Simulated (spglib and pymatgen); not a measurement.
Space group Immm (No. 71); a = 4.211 Å, b = 5.369 Å, c = 13.508 Å, α = β = γ = 90.00°

```tsv
atom	site	symmetry	x	y	z
Tb	4j	mm2	0.5000	0.0000	0.1665
Te	2a	mmm	0.0000	0.0000	0.0000
S	4i	mm2	0.0000	0.0000	0.2961
```

In the conventional cell, repeated periodically, the Te atom at (0.0000, 0.0000, 0.0000) of the first cell is replaced by Sc; no atom relaxes.

Question: What space group results, and how do the sites split?

Answer: Orthorhombic, point group mmm (order 8, from 8), Pearson symbol oP10. (No energy is implied.) Sites in one of the equivalent settings:

Space group Pmmm (No. 47); a = 4.211 Å, b = 5.369 Å, c = 13.508 Å, α = 90.00°, β = 90.00°, γ = 90.00°

```
atom  site  symmetry       x       y       z
----  ----  --------  ------  ------  ------
Tb      2s       mm2  0.5000  0.0000  0.1665
Tb      2r       mm2  0.0000  0.5000  0.3335
Sc      1a       mmm  0.0000  0.0000  0.0000
S       2q       mm2  0.0000  0.0000  0.2961
S       2t       mm2  0.5000  0.5000  0.2039
Te      1h       mmm  0.5000  0.5000  0.5000
```

Structure: Materials Project mp-1217684, relaxed with DFT. (spglib and pymatgen; tolerance 0.01 Å.)
